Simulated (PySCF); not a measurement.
B3LYP has the VWN-RPA correlation part, as in Gaussian. 

## H$_{2}$Al, SMILES `[AlH2]` (charge 0, multiplicity 2)

The numbers are results of B3LYP-D3(BJ)/def2-TZVP // PBE0-D4/def2-TZVP in PySCF, not measurements.

highest occupied spin orbital: -5.38 eV
dipole moment: 0.50 D
total energy: -243.5932 Ha
cost: about 14 core-seconds (a rough figure)

Bonded distances (Å): Al1–H2 1.602, Al1–H3 1.602. Bond angles (°): H2–Al1–H3 118.1.
Charge 0, spin multiplicity 2.
